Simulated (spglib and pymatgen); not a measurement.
Space group Fd-3m, origin choice 1 (No. 227); a = 6.792 Å, b = 6.792 Å, c = 6.792 Å, α = 90.00°, β = 90.00°, γ = 90.00°

```json
[
 {"atom": "Nb", "site": "8b", "symmetry": "-43m", "x": "0.5000", "y": "0.5000", "z": "0.5000"},
 {"atom": "Co", "site": "16c", "symmetry": ".-3m", "x": "0.1250", "y": "0.1250", "z": "0.1250"}
]
```

All Co atoms are moved by 0.15 Å along [010], the rest is kept.

### Question
Give the symmetry of the changed crystal and its independent sites.

### Answer
Tetragonal, point group 4mm (order 8, from 48), Pearson symbol tI12. (No energy is implied.) Sites in one of the equivalent settings:

Space group I4₁md (No. 109); a = b = 4.8024 Å, c = 6.7917 Å, α = β = γ = 90.00°

```json
[
 {"atom": "Nb", "site": "4a", "symmetry": "2mm.", "x": "0.0000", "y": "0.0000", "z": "0.2500"},
 {"atom": "Co", "site": "8b", "symmetry": ".m.", "x": "0.2500", "y": "0.0000", "z": "0.6471"}
]
```

Structure: Materials Project mp-670, relaxed with DFT. By spglib and pymatgen, symprec 0.01 Å.
